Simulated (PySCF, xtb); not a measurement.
Al2(mu-NH2)2(OH)4 (Al2H8N2O4), SMILES [NH2][Al]([OH])[OH].[NH2][Al]([OH])[OH] (of the two monomers; the molecule is their bridged dimer), neutral, multiplicity 1. Other conformers were not sampled.

Harmonic wavenumbers (cm⁻¹) from GFN2-xTB run with xtb 6.7.1 at its own minimum, in rising order: 26, 101, 112, 126, 142, 160, 187, 203, 206, 214, 269, 285, 295, 308, 313, 327, 333, 344, 378, 438, 479, 489, 531, 545, 591, 626, 743, 753, 793, 796, 953, 965, 1455, 1462, 3397, 3401, 3402, 3408, 3840, 3841, 3841, 3841.

### Question
What does PBE0-D3(BJ)/def2-SVP (PySCF) give at its own minimum? (Estimate from the structure and the level; the computed values follow.)

### Answer
59, 101, 136, 168, 194, 208, 221, 223, 224, 234, 256, 277, 288, 372, 497, 529, 542, 549, 569, 576, 583, 610, 657, 666, 756, 764, 784, 814, 821, 861, 921, 921, 1531, 1542, 3545, 3546, 3630, 3631, 3991, 3991, 3992, 3993. Paired by order, the mean absolute difference is 97 cm⁻¹ and the zero-point energies are 64.2 and 69.7 kcal/mol.
